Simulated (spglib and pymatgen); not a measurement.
**Ca$_{2}$CdPt$_{2}$ in Immm**

```cif
data_Ca4Cd2Pt4
_chemical_formula_sum 'Ca4 Cd2 Pt4'
_space_group_name_H-M_alt 'Immm'
_space_group_IT_number 71
_space_group_name_Hall '-I 2 2'
_cell_length_a 4.44966
_cell_length_b 5.89386
_cell_length_c 8.53842
_cell_angle_alpha 90.000
_cell_angle_beta 90.000
_cell_angle_gamma 90.000
loop_
_atom_site_label
_atom_site_type_symbol
_atom_site_symmetry_multiplicity
_atom_site_Wyckoff_symbol
_atom_site_fract_x
_atom_site_fract_y
_atom_site_fract_z
_atom_site_occupancy
Ca1 Ca 4 j 0.00000 0.50000 0.20101 1
Cd1 Cd 2 a 0.00000 0.00000 0.00000 1
Pt1 Pt 4 h 0.00000 0.22491 0.50000 1
```

What layers does a cut along (001) meet, and what is the surface unit cell?

Surface mesh 4.450 Å × 5.894 Å, angle 90.0°, area 26.23 Å². The stacking repeats (up to a lateral shift) every 4.269 Å. Layers (atoms within 0.1 Å grouped), per mesh:

```tsv
layer	height (Å)	atoms	gap to next (Å)
1	0.00	Cd Pt2	1.72
2	1.72	Ca	0.84
3	2.55	Ca	1.72
```

Structure: Materials Project mp-1069824, relaxed with DFT. Analysis: spglib and pymatgen, 0.01 Å.
